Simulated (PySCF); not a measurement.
Gas-phase reaction: 2 H₃SiSiCl₃ + 2 SiH ⇌ 5 SiHCl + SiH₃Cl

Energies from PySCF (xtb for GFN2), thermal terms from the rigid-rotor harmonic-oscillator model, ideal gas at 1 bar. † marks an energy on the PBE0/def2-TZVP geometry and frequencies; other levels use their own. CCSD(T) freezes the core. Open shells (unrestricted): SiH (multiplicity 2, electronic degeneracy 4); the rest are closed-shell singlets. GFN2 has no spin-polarisation term. Spin-orbit splitting is ignored; it lowers the true energy and changes the entropy of SiH. H₃SiSiCl₃, SiHCl: computed as isolated molecules; such fragments, hydroxides, amides, oligomers or adducts are transient or little studied in the gas. CCSD(T) isn't extrapolated to the basis-set limit. The harmonic model lacks anharmonicity and excited electronic states, which grow with temperature; levels with a mode under 35 cm⁻¹ are left out. Internal rotation in H₃SiSiCl₃ is treated as a harmonic vibration of one conformer, which makes the entropy rough.

ΔH° and ΔS° at 298 K: CCSD(T)/def2-SVP† 304 kJ, 358 J/K; GFN2-xTB 20 kJ, 324 J/K; HF/def2-TZVP† 349 kJ, 358 J/K; M06-2X/def2-TZVP† 285 kJ, 358 J/K; PBE0/def2-QZVP† 336 kJ, 358 J/K.

### Question
With the heat capacities included, give log10 K (1 bar) at 500, 600, 800, 1000, 1200 K from CCSD(T)/def2-SVP†, GFN2-xTB, HF/def2-TZVP†, M06-2X/def2-TZVP†, PBE0/def2-QZVP†.

### Answer
```
T (K)  CCSD(T)/def2-SVP†  GFN2-xTB  HF/def2-TZVP†  M06-2X/def2-TZVP†  PBE0/def2-QZVP†
-----  -----------------  --------  -------------  -----------------  ---------------
500                -13.3      14.6          -18.0              -11.3            -16.6
600                 -8.2      14.8          -12.1               -6.5            -10.9
800                 -1.9      14.9           -4.9               -0.7             -4.0
1000                 1.7      14.8           -0.6                2.7              0.1
1200                 4.1      14.7            2.2                5.0              2.8
```
